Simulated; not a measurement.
**Worked example: self-consistent single point of the (001) slab of SrO (cut from a parent of space group no. 225; 8 atoms in the cell) in the unnamed code**

Method: PBEsol, PAW files made with PBE (plane waves; the unnamed code).

Input:

Input for the unnamed code:
```yaml
# SrO
crystal:
  lattice:
    - [3.63042800, 0.00000000, 0.00000000]
    - [-3.63042800, 3.63042800, 0.00000000]
    - [0.00000000, 0.00000000, 21.70131100]
  atoms:
    - { symbol: O, position: [0.00000000, 0.50000000, 0.44085400] }
    - { symbol: O, position: [0.00000000, 0.00000000, 0.32256100] }
    - { symbol: O, position: [0.00000000, 0.50000000, 0.67743900] }
    - { symbol: O, position: [0.00000000, 0.00000000, 0.55915000] }
    - { symbol: Sr, position: [0.00000000, 0.00000000, 0.44085400] }
    - { symbol: Sr, position: [0.00000000, 0.50000000, 0.32256100] }
    - { symbol: Sr, position: [0.00000000, 0.00000000, 0.67743900] }
    - { symbol: Sr, position: [0.00000000, 0.50000000, 0.55915000] }
basis:
  ecutwfc: 420.0 eV
kpoints:
  mp_grid:
    grid: [9, 9, 1]
hamiltonian:
  xc: pbesol
  pseudopotentials:
    paw: { folder: ./paw }
    kind: paw
scf:
  occupations:
    method: fermi_dirac
    width: 0.05 eV
output:
  forces: true
  eigenvalues: true
  stress: true
```

Output, abridged:

```
WARN the atoms were moved onto the symmetric positions of the space group found under crystal.symmetry.tolerance 1.0e-5 (fractional …
WARN dft: RAYON_NUM_THREADS=1 ignored (pool sized by the plan → 1); use --threads N
Pseudopotentials: kind: paw
Pseudopotential: O, paw, valence charge 6
Pseudopotential: Sr, paw, valence charge 10
Crystal: 8 atoms, lattice volume = 286.023 Å³
Basis set: ecut = 420 eV, 5553 PW (Γ), exchange–correlation on 50×72×300 points (8 copies of the dense FFT grid, shifted against one another)
Bands: 40, of which v1, the nominal top of the filled ones, is band 32 counted from 1 (31 counted from 0)
Symmetry: 16 space group operations
Space group: P4/nmm (ITA 129), of the structure as read, at distance tolerance 6.6e-5 Å
k-points: 15 of 81
PAW frozen core: O, regenerated for the run's functional, and the local potential with it
PAW frozen core: Sr, regenerated for the run's functional, and the local potential with it
Initial density: superposition of atomic densities (neutral atoms: chi_scale 0, normalization atom)
Initial wavefunctions: pseudopotential atomic-orbital guess
Eigensolver: davidson
Functional: x = pbesol(κ = 0.804, μ = 0.12345679012345678), c = pbesol(β = 0.046)
SCF iter   1: F=—  HF=-16233.381226 eV  |F-HF|=—  |Δ(HF+E_count)|=         —  Δρ=9.46e-2  dr2=3.56e1  ethr=3.10e-3  ⟨swp⟩=18.3  Hψ=4916  notcnv=0
all-band conjugate gradients solve this SCF's bands
preconditioner: auto → Resta (q_TF=auto, 2.126 Å⁻¹)
SCF iter   2: F=—  HF=-16225.572027 eV  |F-HF|=—  |Δ(HF+E_count)|=    7.81e0  Δρ=7.22e-2  dr2=9.09e0  ethr=3.10e-3  ⟨swp⟩=5.1  Hψ=1676  notcnv=0  defer=49
SCF iter   3: F=—  HF=-16223.822024 eV  |F-HF|=—  |Δ(HF+E_count)|=    1.75e0  Δρ=1.58e-2  dr2=1.17e0  ethr=3.10e-3  ⟨swp⟩=4.0  Hψ=1213  notcnv=0  defer=48
SCF iter   4: F=—  HF=-16223.619071 eV  |F-HF|=—  |Δ(HF+E_count)|=   2.03e-1  Δρ=1.18e-2  dr2=3.94e-1  ethr=1.83e-3  ⟨swp⟩=5.0  Hψ=1027  notcnv=0  defer=49
SCF iter   5: F=—  HF=-16223.554343 eV  |F-HF|=—  |Δ(HF+E_count)|=   6.47e-2  Δρ=3.74e-3  dr2=4.56e-2  ethr=6.15e-4  ⟨swp⟩=4.9  Hψ=996  notcnv=0  defer=49
SCF iter   6: F=—  HF=-16223.546081 eV  |F-HF|=—  |Δ(HF+E_count)|=   8.26e-3  Δρ=9.28e-4  dr2=2.22e-3  ethr=7.13e-5  ⟨swp⟩=3.7  Hψ=988  notcnv=0  defer=49
SCF iter   7: F=—  HF=-16223.547529 eV  |F-HF|=—  |Δ(HF+E_count)|=   1.45e-3  Δρ=4.73e-4  dr2=1.19e-3  ethr=3.47e-6  ⟨swp⟩=3.5  Hψ=1051  notcnv=0  defer=49
SCF iter   8: F=—  HF=-16223.547321 eV  |F-HF|=—  |Δ(HF+E_count)|=   2.08e-4  Δρ=9.23e-5  dr2=4.80e-5  ethr=1.85e-6  ⟨swp⟩=2.0  Hψ=722  notcnv=0  defer=47
SCF iter   9: F=—  HF=-16223.546884 eV  |F-HF|=—  |Δ(HF+E_count)|=   4.37e-4  Δρ=2.39e-5  dr2=2.21e-6  ethr=7.50e-8  ⟨swp⟩=2.7  Hψ=1052  notcnv=0  defer=48
SCF iter  10: F=—  HF=-16223.546885 eV  |F-HF|=—  |Δ(HF+E_count)|=   8.76e-7  Δρ=6.37e-6  dr2=1.59e-7  ethr=3.45e-9  ⟨swp⟩=2.1  Hψ=814  notcnv=0  defer=48
SCF iter  11: F=-16223.546885 eV  HF=-16223.546885 eV  |F-HF|=9.24e-10  |Δ(HF+E_count)|=   7.98e-8  Δρ=8.36e-7  dr2=2.12e-9  ethr=1.56e-10  ⟨swp⟩=22.6  Hψ=5014  notcnv=0
the search or the solves at the SCF's close may have found levels that the self-consistency loop had missed (the run counts none) …
SCF 1 converged in 11 iterations: F = -16223.546885 eV  dr2 = 2.12e-9
SCF converged after 11 iterations
Free energy (F): -16223.546885 eV
Harris-Foulkes:  -16223.546885 eV  (|F-HF|=9.24e-10)
Internal energy: -16223.546885 eV  (E = F + TS)
E sigma→0 (E₀):  -16223.546885 eV
Fermi energy:    3.201098 eV
--- Per-component energies (eV) ---
  E_band       = -636.176332
  E_kinetic    = 1607.946839
  E_local      = -32906.314651  (includes V_loc(G=0)·N_el)
  E_nonlocal   = 1147.270440
  E_hartree    = 15424.258889
  E_xc         = -983.636844
  E_vxc        = -992.003912  (∫ρ·V_xc dr)
  E_paw        = -11185.061409  (= ΣΔE_a)
  E_vpaw       = -341.595886  (= ΣTr[D̂ρ^β])
  E_aug_tail   = 0.002958  (compensation charges beyond the density's cutoff)
  E_ewald      = 10671.308350
  E_core_change = 0.678544  (= ΣΔE_core)
  E_smearing   = -0.000000  (= −TS)
  E_closure    = -0.000000  (closes the sum)
  Σ components = -16223.546885   (vs F -16223.546885, Δ=0.00e0)
--- Forces (eV/Å), atoms counted from 1 ---
  atom   1  O      0.00000000     0.00000000    -0.20456016
  atom   2  O      0.00000000     0.00000000     0.43945833
  atom   3  O      0.00000000     0.00000000    -0.43945833
  atom   4  O      0.00000000     0.00000000     0.20456016
  atom   5  Sr     0.00000000     0.00000000    -0.12409968
  atom   6  Sr     0.00000000     0.00000000    -0.07885501
  atom   7  Sr     0.00000000     0.00000000     0.07885501
  atom   8  Sr     0.00000000     0.00000000     0.12409968
  max |Σ_I F_I| component: 1.39e-17 eV/Å
--- Stress (GPa, compression-positive) ---
       -2.022930       0.000000       0.000000
        0.000000      -2.022930       0.000000
        0.000000       0.000000      -1.083582
  P = ⅓ Tr σ = -1.7098 GPa (-17.098 kbar)
  The stress holds the Pulay correction. Without it, at fixed plane waves, as pw.x and ABINIT print it: P = -1.8241 GPa
--- Band table (eV; the first three rows and the last of 15) ---
  k-point 0: bands = ["-30.8943", "-30.8930", "-30.5475", "-30.4546", "-14.1082", "-14.0099", "-13.6001", "-13.2330", "-12.8411", "-12.7518", "-12.7518", "-12.7479", "-12.7332", "-12.7332", "-12.5015", "-12.5015", "-12.3267", "-12.3267", "-12.0327", [...]
  k-point 1: bands = ["-30.8881", "-30.8870", "-30.5396", "-30.4520", "-14.2142", "-14.1368", "-13.7065", "-13.5418", "-13.0852", "-12.8889", "-12.7356", "-12.7196", "-12.5807", "-12.4933", "-12.4884", "-12.3220", "-12.3130", "-12.1368", "-11.8937", [...]
  k-point 2: bands = ["-30.8724", "-30.8718", "-30.5185", "-30.4466", "-14.4619", "-14.4160", "-14.0154", "-13.9774", "-13.1535", "-12.9619", "-12.6942", "-12.6845", "-12.5559", "-12.4530", "-12.4051", "-12.3127", "-11.9206", "-11.7643", "-11.6178", [...]
  k-point 14: bands = ["-30.8023", "-30.8023", "-30.4161", "-30.4132", "-14.0891", "-14.0834", "-13.5962", "-13.5438", "-13.2899", "-13.2291", "-13.0879", "-13.0050", "-12.9822", "-12.8696", "-12.8522", "-12.7328", "-12.6368", "-12.4801", [...]
```

The run converged in 11 iterations.

The starting cell has typed, rounded lattice constants, without a prior relaxation at this level. The slab is cut from that crystal, and its faces are unrelaxed. Its lattice was rescaled by up to half a per cent. Spin polarisation is off, though cut faces can carry moments; a gap of a slab can lie between surface states.
